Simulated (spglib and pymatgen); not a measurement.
An unreduced description of a crystal follows.

```
SmNbO4
1.0
    3.60498     5.61290     0.00000
   -0.18762    -5.61290    -3.87532
   -3.60498     5.61290     0.00000
Nb O Sm
2 8 2
Direct
  0.68390   0.17925   0.75504
  0.39588   0.67925   0.96702
  0.96258   0.62836   0.07315
  0.74471   0.76865   0.91405
  0.25351   0.58985   0.22645
  0.55290   0.73014   0.58461
  0.52688   0.12836   0.13745
  0.33507   0.08985   0.80801
  0.82627   0.26865   0.49561
  0.11720   0.23014   0.64891
  0.16100   0.17925   0.23214
  0.91878   0.67925   0.48992
```

**Question.** What is the symmetry of this crystal? Give space group, standard cell and sites.

**Answer.** Monoclinic, point group 2/m, Pearson symbol mS24; the primitive cell holds 12 atoms. Sites, in one of the equivalent choices of origin:

Space group C2/c (No. 15); a = 7.210 Å, b = 11.226 Å, c = 5.167 Å, α = 90.00°, β = 131.41°, γ = 90.00°

```
atom  site  symmetry       x       y       z
----  ----  --------  ------  ------  ------
Sm      4e         2  0.0000  0.1289  0.7500
Nb      4e         2  0.0000  0.3940  0.2500
O       8f         1  0.2557  0.0322  0.3009
O       8f         1  0.1562  0.2908  0.1606
```

The structure is the DFT-relaxed one (GGA, GGA+U or r2SCAN) of Materials Project entry mp-14152. Worked out with spglib and pymatgen to 0.01 Å.
